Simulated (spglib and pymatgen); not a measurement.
```xyz
12
Lattice="7.2529 0.0000 0.0000 -3.4290 7.0309 0.0000 -0.2222 -4.0047 9.8050" Properties=species:S:1:pos:R:3 pbc="T T T"
Nb    -0.0509     0.6616     2.1869
Nb     3.6526     2.3646     7.6181
I      5.0013     2.0938     1.4855
I     -1.3997     0.9324     8.3196
I      2.7211     5.5604     0.4322
I      0.8806    -2.5342     9.3728
I      2.1675    -0.9306     2.4611
I      1.4341     3.9568     7.3440
I      1.1840     2.7619     3.2589
I      2.4176     0.2643     6.5461
I      5.9854    -0.4437     4.2765
I     -2.3838     3.4699     5.5286
```

Task: Reduce this cell to its standard setting and name the space group.

Result: Triclinic, point group -1, Pearson symbol aP12; the primitive cell holds 12 atoms. Sites, in one of the equivalent choices of origin:

Space group P-1 (No. 2); a = 7.253 Å, b = 7.822 Å, c = 10.594 Å, α = 109.30°, β = 91.20°, γ = 116.00°

| atom | site | symmetry | x | y | z |
|---|---|---|---|---|---|
| Nb | 2i | 1 | 0.1044 | 0.2211 | 0.2230 |
| I | 2i | 1 | 0.8758 | 0.3841 | 0.1515 |
| I | 2i | 1 | 0.2377 | 0.1840 | 0.9559 |
| I | 2i | 1 | 0.3115 | 0.0106 | 0.2510 |
| I | 2i | 1 | 0.4487 | 0.5821 | 0.3324 |
| I | 2i | 1 | 0.0738 | 0.8147 | 0.5638 |

Structure: Materials Project mp-569578, relaxed with DFT. By spglib and pymatgen, symprec 0.01 Å.
